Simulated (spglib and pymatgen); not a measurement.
```yaml
crystal:
  lattice:
    - [4.71640, 0.00000, 0.00000]
    - [-2.35820, 4.08452, 0.00000]
    - [0.00000, 0.00000, 7.45043]
  atoms:
    - { symbol: Dy, position: [0.33333, 0.66667, 0.27703] }
    - { symbol: Dy, position: [0.33333, 0.66667, 0.73716] }
    - { symbol: In, position: [0.66667, 0.33333, 0.51646] }
    - { symbol: In, position: [0.66667, 0.33333, 0.94772] }
    - { symbol: In, position: [0.00000, 0.00000, 0.06707] }
    - { symbol: Cu, position: [0.00000, 0.00000, 0.45456] }
```

Question: Compute the reciprocal basis b1, b2, b3 (a_i·b_j = 2π δ_ij).

Answer: rows in 1/Å:
```
1.3322  0.7691  0.0000
0.0000  1.5383  0.0000
0.0000  0.0000  0.8433
```

Zone volume 1.728 Å⁻³.

Question: How many irreducible k-points remain of a Γ-centred 12×12×6 mesh, with time reversal?

Answer: 100 of 864.

Question: Which high-symmetry points and path would a band plot use?

Answer: One answer among several that fit: the path of Hinuma et al. (seekpath, lattice type hP2): Γ–M, M–K, K–Γ, Γ–A, A–L, L–H, H–A, L–M, H–K.

```tsv
point	k1	k2	k3
Γ	0.0000	0.0000	0.0000
M	0.5000	0.0000	0.0000
K	0.3333	0.3333	0.0000
A	0.0000	0.0000	0.5000
L	0.5000	0.0000	0.5000
H	0.3333	0.3333	0.5000
```

Structure: Materials Project mp-1225405, relaxed with DFT. Analysis: spglib and pymatgen, 0.01 Å.
